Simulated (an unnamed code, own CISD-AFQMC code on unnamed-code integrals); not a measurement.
CH2S, SMILES `[CH]S` (H–C–S–H torsion 0°) (charge 0, multiplicity 1).

Z-matrix (Å, degrees):
```
S
C 1 1.6265
H 2 1.0953 1 112.78
H 1 1.3839 2 110.50 3 0.00
```
Charge 0, spin multiplicity 1.

Frozen-core energies in cc-pVDZ from the unnamed code at a geometry from B3LYP-D3(BJ)/def2-TZVP; the HF reference has <S^2> = 0.00 (restricted, and unstable towards unrestricted orbitals) and the T1 diagnostic is 0.026.

```tsv
level	energy (Ha)
HF	-436.45586
MP2	-436.70863
CCSD	-436.74209
```

### Question
Estimate the energies of CCSD(T), CCSDT, CCSDT(Q), phaseless AFQMC, CISD trial (own CISD-AFQMC code on the unnamed code integrals; ±0.39 mHa) and CCSDTQ, and give each level's difference from CCSDTQ.

### Answer

```json
[
 {"level": "MP2", "energy (Ha)": "-436.70863", "difference from CCSDTQ (mHa)": "45.88"},
 {"level": "CCSD", "energy (Ha)": "-436.74209", "difference from CCSDTQ (mHa)": "12.43"},
 {"level": "CCSD(T)", "energy (Ha)": "-436.75269", "difference from CCSDTQ (mHa)": "1.82"},
 {"level": "CCSDT", "energy (Ha)": "-436.75378", "difference from CCSDTQ (mHa)": "0.73"},
 {"level": "CCSDT(Q)", "energy (Ha)": "-436.75458", "difference from CCSDTQ (mHa)": "-0.07"},
 {"level": "phaseless AFQMC, CISD trial (own CISD-AFQMC code on the unnamed code integrals; ±0.39 mHa)", "energy (Ha)": "-436.75417", "difference from CCSDTQ (mHa)": "0.34"},
 {"level": "CCSDTQ", "energy (Ha)": "-436.75451", "difference from CCSDTQ (mHa)": "0.00"}
]
```
